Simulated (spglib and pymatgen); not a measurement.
**PmY3: one structure**

Input:

```yaml
crystal:
  lattice:
    - [7.33673, 0.00000, 0.00000]
    - [-3.66837, 6.35379, 0.00000]
    - [0.00000, 0.00000, 5.88877]
  atoms:
    - { symbol: Pm, position: [0.66667, 0.33333, 0.25000] }
    - { symbol: Pm, position: [0.33333, 0.66667, 0.75000] }
    - { symbol: Y, position: [0.33122, 0.16561, 0.75000] }
    - { symbol: Y, position: [0.66878, 0.83439, 0.25000] }
    - { symbol: Y, position: [0.16561, 0.33122, 0.25000] }
    - { symbol: Y, position: [0.83439, 0.66878, 0.75000] }
    - { symbol: Y, position: [0.83439, 0.16561, 0.75000] }
    - { symbol: Y, position: [0.16561, 0.83439, 0.25000] }
```

### Question
What is the symmetry of this crystal? Give space group, standard cell and sites.

### Answer
Hexagonal, point group 6/mmm, Pearson symbol hP8; the primitive cell holds 8 atoms. Sites, in one of the equivalent choices of origin:

Space group P6₃/mmc (No. 194); a = b = 7.337 Å, c = 5.889 Å, α = β = 90.00°, γ = 120.00°

```tsv
atom	site	symmetry	x	y	z
Pm	2d	-6m2	0.6667	0.3333	0.2500
Y	6h	mm2	0.1656	0.3312	0.2500
```

The structure is the DFT-relaxed one (GGA, GGA+U or r2SCAN) of Materials Project entry mp-1186676. By spglib and pymatgen, symprec 0.01 Å.
